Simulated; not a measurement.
Time series of an NVE run of composition Li15Si4, cell Li60Si16, brought to this temperature after a much hotter stage, at a temperature that wasn't checked against the liquidus, so perhaps supercooled [in the run: it was liquid; density 0.98 g/cm³]. Method: r2SCAN (plane waves, PAW). Free energies are counted from the first row's. On the run's last frame a denser k-mesh moved the forces by 0.030 eV/Å rms, the static pressure by 0.01 GPa and the free energy by 2 meV/atom, which is about how far such values are converged.

```
t (fs)  F − F0 (eV)  E_kin (eV)  P (GPa)
------  -----------  ----------  -------
0.0           0.000      10.011     0.14
63.0          1.187       8.825     0.72
126.0         0.577       9.435    -0.13
189.0         1.444       8.570     0.04
252.0        -0.202      10.214     0.02
315.0        -0.064      10.075     0.15
378.0         1.018       8.995     0.32
441.0         0.639       9.373     0.17
504.0         0.579       9.433    -0.04
567.0        -0.027      10.038    -0.10
630.0         0.510       9.502    -0.11
693.0         0.741       9.267     0.28
756.0        -0.270      10.279     0.02
819.0         0.934       9.078    -0.10
882.0         0.387       9.625     0.06
945.0         0.703       9.308    -0.14
1008.0        0.205       9.805    -0.01
1071.0       -0.793      10.803     0.55
1134.0        0.135       9.875     0.69
1197.0        0.941       9.070     0.72
1260.0       -0.344      10.354    -0.34
1323.0       -0.693      10.702     0.12
1386.0       -0.159      10.170    -0.50
1449.0       -0.562      10.571    -0.51
1512.0       -0.370      10.378    -0.03
1575.0       -1.237      11.247    -0.91
1638.0        0.050       9.959     0.11
1701.0        0.338       9.672     0.05
1764.0       -0.848      10.857     0.09
1827.0        0.700       9.310    -0.23
1890.0        0.302       9.707     0.48
1953.0       -0.186      10.196    -0.01
2016.0        0.269       9.739     0.59
```

### Question
Estimate the mean temperature and pressure of the run and judge its energy conservation.

### Answer
With 3N − 3 = 225 degrees of freedom, T = 2⟨E_kin⟩/((3N − 3)k_B) = 1009 ± 11 K over all steps; mean pressure 0.05 ± 0.07 GPa; F + E_kin drifts by -0.02 meV/atom per ps, negligible against the kinetic energy of 130 meV/atom.
